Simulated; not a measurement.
A user runs the unnamed code on Sc₂CoS₄ (Fd-3m, 14 atoms in the cell) and asks whether the run is sound. The aim is a self-consistent single point with DFT, PBE, plane waves, default PAW files.

This input was run:

Input for the unnamed code:
```yaml
# Sc2CoS4
crystal:
  lattice:
    - [0.00000000, 5.15676300, 5.15676300]
    - [5.15676300, 0.00000000, 5.15676300]
    - [5.15676300, 5.15676300, 0.00000000]
  atoms:
    - { symbol: Sc, position: [0.12500000, 0.12500000, 0.12500000] }
    - { symbol: Sc, position: [0.62500000, 0.12500000, 0.12500000] }
    - { symbol: Sc, position: [0.12500000, 0.62500000, 0.12500000] }
    - { symbol: Sc, position: [0.12500000, 0.12500000, 0.62500000] }
    - { symbol: Co, position: [0.75000000, 0.75000000, 0.75000000], spin: 3.0 }
    - { symbol: Co, position: [0.50000000, 0.50000000, 0.50000000], spin: 3.0 }
    - { symbol: S, position: [0.36260000, 0.36260000, 0.36260000] }
    - { symbol: S, position: [0.91220000, 0.36260000, 0.36260000] }
    - { symbol: S, position: [0.36260000, 0.91220000, 0.36260000] }
    - { symbol: S, position: [0.36260000, 0.36260000, 0.91220000] }
    - { symbol: S, position: [0.88740000, 0.88740000, 0.88740000] }
    - { symbol: S, position: [0.33780000, 0.88740000, 0.88740000] }
    - { symbol: S, position: [0.88740000, 0.33780000, 0.88740000] }
    - { symbol: S, position: [0.88740000, 0.88740000, 0.33780000] }
basis:
  ecutwfc: 145.0
kpoints:
  mp_grid:
    grid: [4, 4, 4]
hamiltonian:
  xc: pbe
  pseudopotentials:
    kind: paw
magnetization:
  spin_polarized: true
scf:
  occupations:
    method: methfessel_paxton
    width: 0.136
output:
  forces: true
  eigenvalues: true
  stress: true
```

Output (repeated stretches shortened):

```
WARN basis.ecutwfc = 145 eV is below the records' recommended cutoff, and the density's cutoff is lower with it unless basis.ecutrho_ratio is high enough to …
WARN dft: RAYON_NUM_THREADS=1 ignored (pool sized by the plan → 1); use --threads N
Pseudopotentials: kind: paw
Pseudopotential: Sc, paw, valence charge 11
Pseudopotential: Co, paw, valence charge 17
Pseudopotential: S, paw, valence charge 6
Crystal: 14 atoms, lattice volume = 274.259 Å³
Basis set: ecut = 145 eV, 1067 PW (Γ), exchange–correlation on 60×60×60 points (8 copies of the dense FFT grid, shifted against one another)
Bands: 80, of which v1, the nominal top of the filled ones, is band 63 counted from 1 (62 counted from 0)
Symmetry: 48 space group operations
Space group: Fd-3m (ITA 227), of the structure as read, at distance tolerance 6.5e-5 Å
Magnetic group: BNS 227.128 (UNI 1630), of the structure as read, at distance tolerance 6.5e-5 Å
k-points: 8 of 64
Initial density: superposition of atomic densities (chi_scale 0.1, normalization cell, long waves kept (reshape's long-wave potential 0.05 eV rms))
Starting moments: Σ|m| = 6 μB on 2 of 14 sites
Initial wavefunctions: pseudopotential atomic-orbital guess
Eigensolver: davidson
Functional: x = pbe(κ = 0.804, μ = 0.2195149727645171), c = pbe(β = 0.06672455060314922)
SCF iter   1: F=—  HF=-25801.300526 eV  |F-HF|=—  |Δ(HF+E_count)|=         —  Δρ=2.70e-1 (↑2.70e-1 ↓2.03e-1)  dr2=3.92e2  dr2_m=3.22e0  M=6.864 μB ∫|m|=7.474 μB  β_m=0.30  ethr=3.10e-3  ⟨swp⟩=5.9  Hψ=4490  notcnv=0
Mixer restart at iter 1: flushing history
all-band conjugate gradients solve this SCF's bands
preconditioner: auto → Kerker (q_TF=auto, 2.397 Å⁻¹)
   [... lines left out ...]
SCF iter  20: F=—  HF=-25708.479939 eV  |F-HF|=—  |Δ(HF+E_count)|=   4.13e-7  S|Δr|=    0.00e0  Δρ=8.24e-6 (↑8.24e-6 ↓7.44e-6)  dr2=1.13e-8  dr2_m=1.53e-7  M=2.347 μB ∫|m|=2.539 μB  β_m=0.93  ethr=7.94e-11  ⟨swp⟩=9.6  Hψ=5533  notcnv=0
SCF iter  21: F=-25708.479940 eV  HF=-25708.479940 eV  |F-HF|=1.53e-9  |Δ(HF+E_count)|=   1.18e-7  S|Δr|=    0.00e0  Δρ=1.54e-6 (↑1.38e-6 ↓1.54e-6)  dr2=1.89e-9  dr2_m=5.13e-9  M=2.346 μB ∫|m|=2.538 μB  ethr=8.97e-12  ⟨swp⟩=3.0  Hψ=2952  notcnv=0
SCF 1 converged in 21 iterations: F = -25708.479940 eV  dr2 = 1.89e-9
Stability not checked (fill_not_monotonic)
Magnetization: 2.3458 μB (64.1729 up, 61.8271 down)
Absolute magnetization: 2.5333 μB (∫|ρ↑−ρ↓|, with the PAW one-centre terms)
Spin contamination: 0.0964 ħ² per cell (⟨S²⟩ above its minimum at these occupations)
Per-site moments (μB) at R_I (Å): [(0.012564632220494245, 1.013578082619539), (0.012564632220494195, 1.0135780826195389), (0.012564632220493987, 1.0135780826195389), (0.012564632220494278, 1.0135780826195389), (0.8208790751089903, [...]
Free energy (F): -25708.479940 eV
   [... lines left out ...]
Fermi energy:    6.921926 eV
   [... lines left out ...]
  atom  14  S      1.42271546     1.42271546    -1.42271546
--- Stress (GPa, compression-positive) ---
       -0.313225       0.000000      -0.000000
        0.000000      -0.313225       0.000000
        0.000000       0.000000      -0.313225
  P = ⅓ Tr σ = -0.3132 GPa (-3.132 kbar)
  The stress holds the Pulay correction. Without it, at fixed plane waves, as pw.x and ABINIT print it: P = -578.9818 GPa
```

**Question.** Is anything amiss in this input, and did it matter?

**Answer.** The run is not sound. The fault is a basis or grid far too coarse for these potentials. Far below the cutoff that the potentials were made for, the basis cannot represent the orbitals near the nuclei, and energies, forces and above all the stress go wrong. To fix it, restore the cutoff that the potentials need and check convergence. The run converged in 21 iterations without an error; against the sound input the free energy rises by 22.9 eV/atom, the pressure goes from 8.77 to -0.31 GPa, the largest force goes from 2.682 to 2.464 eV/Å and the size of the net moment goes from 0.43 to 0.17 μB/atom. At a fixed set of plane waves, without the program's Pulay estimate, the pressure is -578.98 GPa against 8.73 GPa.

An input that runs soundly differs in these lines (not the only fix; some lines may just follow from the change or write a value another way):
```diff
-  ecutwfc: 145.0
+  ecutwfc: 420.0
```

With that input, the run converged in 17 iterations: free energy E − TS (on the zero of these files) -26029.3031 eV; pressure 8.77 GPa; largest force (vector length) 2.682 eV/Å; size of the cell's spin moment 6.00 μB (DFT, PBE, plane waves, default PAW files).

On the sound input: the starting cell was generated: these elements placed on a structure prototype, without a prior relaxation; it need not be a known phase or ordering of this composition. The magnetic order is the one reached from the typed start; others were not searched systematically. The program warned that, by what it read of turns of the moments, another magnetic order lies lower. With a pressure of about 9 GPa the cell is away from its equilibrium volume at this level. Forces in this geometry exceed 1 eV/Å. The unnamed code's pressure includes its estimate of the finite-basis (Pulay) stress.
